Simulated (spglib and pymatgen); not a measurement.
Space group P2₁3 (No. 198); a = 10.092 Å, b = 10.092 Å, c = 10.092 Å, α = 90.00°, β = 90.00°, γ = 90.00°

```json
[
 {"atom": "K", "site": "4a", "symmetry": ".3.", "x": "0.3193", "y": "0.3193", "z": "0.3193"},
 {"atom": "K", "site": "4a", "symmetry": ".3.", "x": "0.8135", "y": "0.8135", "z": "0.8135"},
 {"atom": "Rb", "site": "4a", "symmetry": ".3.", "x": "0.5718", "y": "0.5718", "z": "0.5718"},
 {"atom": "Bi", "site": "4a", "symmetry": ".3.", "x": "0.0319", "y": "0.0319", "z": "0.0319"},
 {"atom": "Se", "site": "12b", "symmetry": "1", "x": "0.0028", "y": "0.7768", "z": "0.1058"}
]
```

Primitive lattice vectors (Å):
```
10.0922   0.0000   0.0000
 0.0000  10.0922   0.0000
 0.0000   0.0000  10.0922
```

Question: Compute the reciprocal basis b1, b2, b3 (a_i·b_j = 2π δ_ij).

Answer: rows in 1/Å:
```
0.6226  0.0000  0.0000
0.0000  0.6226  0.0000
0.0000  0.0000  0.6226
```

Zone volume 0.2413 Å⁻³.

Question: How many irreducible k-points remain of a Γ-centred 4×4×4 mesh, with time reversal?

Answer: 11 of 64.

The structure is the DFT-relaxed one (GGA, GGA+U or r2SCAN) of Materials Project entry mp-621964. Analysis: spglib and pymatgen, 0.01 Å.
